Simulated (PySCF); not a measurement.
Gas-phase reaction: SiH₂(NH₂)₂ ⇌ N₂ + SiH₂ + 2 H₂

Method: PySCF energies plus ideal-gas RRHO corrections (1 bar). † marks an energy on the PBE0/def2-TZVP geometry and frequencies; other levels use their own. MP2 and CCSD(T) freeze the core. 6-31G* has spherical d functions here. All species are closed-shell singlets. B3LYP is the form with VWN-RPA correlation. No R ln 2 is added for the mirror-image form of SiH₂(NH₂)₂. SiH₂(NH₂)₂: computed as isolated molecules; such fragments, hydroxides, amides, oligomers or adducts are transient or little studied in the gas. MP2 isn't extrapolated to the basis-set limit; its ΔH°(298 K) is 367.9 kJ in def2-SVP and 427.8 kJ in def2-TZVPP. CCSD(T) isn't extrapolated to the basis-set limit; its ΔH°(298 K) is 338.5 kJ in def2-SVP and 398.7 kJ in def2-TZVPP. The harmonic model lacks anharmonicity and excited electronic states, which grow with temperature; levels with a mode under 35 cm⁻¹ are left out. Internal rotation in SiH₂(NH₂)₂ is treated as a harmonic vibration of one conformer, which makes the entropy rough.

| level | ΔE electronic, kJ | ΔH°(298 K), kJ | ΔS°(298 K), J/K | ΔG°(1400 K), kJ |
|---|---|---|---|---|
| B3LYP/6-31G* | 425 | 360 | 372 | -169 |
| BLYP/def2-TZVP† | 416 | 351 | 370 | -175 |
| CCSD(T)/def2-SVP† | 403 | 338 | 370 | -187 |
| HF/def2-TZVP† | 436 | 371 | 370 | -155 |
| M06-2X/def2-TZVP† | 490 | 426 | 370 | -100 |
| MP2/def2-TZVPP† | 492 | 428 | 370 | -98 |
| PBE0/def2-QZVP† | 532 | 467 | 370 | -59 |
| r2SCAN/def2-TZVP† | 519 | 455 | 370 | -71 |
| ωB97X-V/def2-TZVP† | 499 | 434 | 370 | -92 |
ΔH° is lowest at CCSD(T)/def2-SVP† and highest at PBE0/def2-QZVP†. No reference value is set beside these.
